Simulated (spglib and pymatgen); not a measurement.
Space group Pnma (No. 62); a = 5.522 Å, b = 7.752 Å, c = 5.467 Å, α = β = γ = 90.00°

```json
[
 {"atom": "Pr", "site": "4c", "symmetry": ".m.", "x": "0.0416", "y": "0.2500", "z": "0.9910"},
 {"atom": "Cr", "site": "4b", "symmetry": "-1", "x": "0.0000", "y": "0.0000", "z": "0.5000"},
 {"atom": "O", "site": "4c", "symmetry": ".m.", "x": "0.4840", "y": "0.2500", "z": "0.0776"},
 {"atom": "O", "site": "8d", "symmetry": "1", "x": "0.2126", "y": "0.5414", "z": "0.2123"}
]
```

### Question
List the spots of the zero-order Laue zone for the beam along [010].

### Answer
one of each Friedel pair, out to 0.66 1/Å (kinematic intensities, thin crystal, no double diffraction; above 0.5 % of the strongest):

| hkl | g (1/Å) | d (Å) | I (%) |
|---|---|---|---|
| 101 | 0.257 | 3.885 | 11 |
| 1 0 -1 | 0.257 | 3.885 | 11 |
| 200 | 0.362 | 2.761 | 79 |
| 002 | 0.366 | 2.734 | 83 |
| 201 | 0.406 | 2.464 | 0.8 |
| 2 0 -1 | 0.406 | 2.464 | 0.8 |
| 102 | 0.408 | 2.450 | 1.4 |
| 1 0 -2 | 0.408 | 2.450 | 1.4 |
| 202 | 0.515 | 1.943 | 100 |
| 2 0 -2 | 0.515 | 1.943 | 100 |
| 103 | 0.578 | 1.731 | 3.0 |
| 1 0 -3 | 0.578 | 1.731 | 3.0 |
| 302 | 0.655 | 1.527 | 0.6 |
| 3 0 -2 | 0.655 | 1.527 | 0.6 |
| 203 | 0.658 | 1.521 | 1.4 |
| 2 0 -3 | 0.658 | 1.521 | 1.4 |

Structure: Materials Project mp-1105822, relaxed with DFT. (spglib and pymatgen; tolerance 0.01 Å.)
